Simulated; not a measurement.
A relaxation of cell and atoms of K2MgF4 (I4/mmm, 7 atoms in the cell) with the program.

Method of the run: PBEsol-D3BJ, default PAW files made with PBE (plane waves).

```
K2MgF4
1.0
   -1.93190     1.93190     6.41123
    1.93190    -1.93190     6.41123
    1.93190     1.93190    -6.41123
K Mg F
2 1 4
Direct
  0.64766   0.64766   0.00000
  0.35234   0.35234   0.00000
  0.00000   0.00000   0.00000
  0.50000   0.00000   0.50000
  0.00000   0.50000   0.50000
  0.84753   0.84753   0.00000
  0.15247   0.15247   0.00000
```

Reference input (self-consistent single point, DFT, PBEsol, plane waves, default PAW files made with PBE): basis.ecutwfc = 420 eV; kpoints.mp_grid.grid = 8 8 8; hamiltonian.xc = pbesol; hamiltonian.pseudopotentials = {kind: paw} (the program's default PAW files); scf.occupations.method = gaussian; scf.occupations.width = 0.02 eV. This run's input differs from it in these lines:

```diff
@@ -20,2 +20,3 @@
   xc: pbesol
+  dispersion: d3bj
   pseudopotentials:
@@ -26,2 +27,4 @@
     width: 0.02
+relax:
+  cell: {}
 output:
```

The program printed (abridged):

```
   [... SCF lines of the steps left out ...]
relax step   1: F+E_penalty+E_count = -8157.66033118 eV  Δ(F+E_penalty+E_count) = +0.000e0 eV  max|allowed force component| = 3.423e-1 eV/Å  Δτ_max = 0.0000 Å  P = +3.142 GPa  Ω = 95.713 Å³  (7 SCF iters, dr2 threshold 1.00e-7 eV, accepted)
relax step   2: F+E_penalty+E_count = -8157.68251585 eV  Δ(F+E_penalty+E_count) = -2.218e-2 eV  max|allowed force component| = 2.671e-1 eV/Å  Δτ_max = 0.0197 Å  P = +1.356 GPa  Ω = 97.883 Å³  energy of the carried Pulay correction = -7.035e-3 eV  (6 [...]
   [... lines left out ...]
relax step   9: F+E_penalty+E_count = -8157.70672223 eV  Δ(F+E_penalty+E_count) = +1.937e-4 eV  max|allowed force component| = 2.021e-3 eV/Å  Δτ_max = 0.0007 Å  P = +0.000 GPa  Ω = 99.873 Å³  energy of the carried Pulay correction = -2.159e-4 eV  (5 [...]
relax step  10: F+E_penalty+E_count = -8157.70690274 eV  Δ(F+E_penalty+E_count) = -1.805e-4 eV  max|allowed force component| = 2.020e-3 eV/Å  Δτ_max = 0.0000 Å  P = +0.001 GPa  Ω = 99.873 Å³  stress off target by 1.67e-2 GPa  SCF on the basis [...]
basis re-selected at this cell: Δ(F+E_penalty+E_count) = -1.805e-4 eV, ΔP = +0.001 GPa vs the last step
the relaxation is at rest under the 16 symmetry operations that the run kept from its start: a minimum is not shown …
Stability not checked: this state was not tested for a lower state beside it, because too few of the mixer's solves of this state at the end of the SCF gave a …
Free energy (F): -8157.706903 eV
Internal energy: -8157.706903 eV  (E = F + TS)
   [... lines left out ...]
Fermi energy:    5.749703 eV
  cell:  # Å, volume = 99.8734 Å³
   [... lines left out ...]
    - { symbol: F, position: [0.49999999999999994, 3.2372432615346957e-19, 0.49999999999999994] }
    - { symbol: F, position: [3.237243261534692e-19, 0.49999999999999994, 0.49999999999999994] }
    - { symbol: F, position: [0.8458781676025099, 0.8458781676025099, -1.9816708212029666e-34] }
    - { symbol: F, position: [0.15412183239749058, 0.15412183239749058, -1.2053097933587465e-34] }
```

The run converged. 

Summary of the result:
* **Free energy E − TS (on the zero of these files)**: -8157.7069 eV
* **Top of the valence band (on the code's own zero)**: 2.36 eV
* **Gap on the k-point mesh**: 6.78 eV
* **Pressure**: 0.00 GPa
* **Largest force (vector length)**: 0.002 eV/Å
* **Dispersion energy**: -1.086 eV
* **Final cell**: a = b = c = 7.0453 Å, α = β = 147.63°, γ = 46.43°
* **Final volume per atom**: 14.27 Å³
* **Relaxation steps**: 10

The starting cell comes from a database of computed structures (which also holds hypothetical and non-ambient phases and stackings), without a prior relaxation at this level. Its lattice was rescaled by a random factor within 2.5 % of one. The relaxation keeps the symmetry of its start, so its end need not be a minimum. The program's pressure includes its estimate of the finite-basis (Pulay) stress. Without the estimate this run gives -0.50 GPa.

Cost on one core of a shared machine: roughly 2 min.

Keys are those of the program.
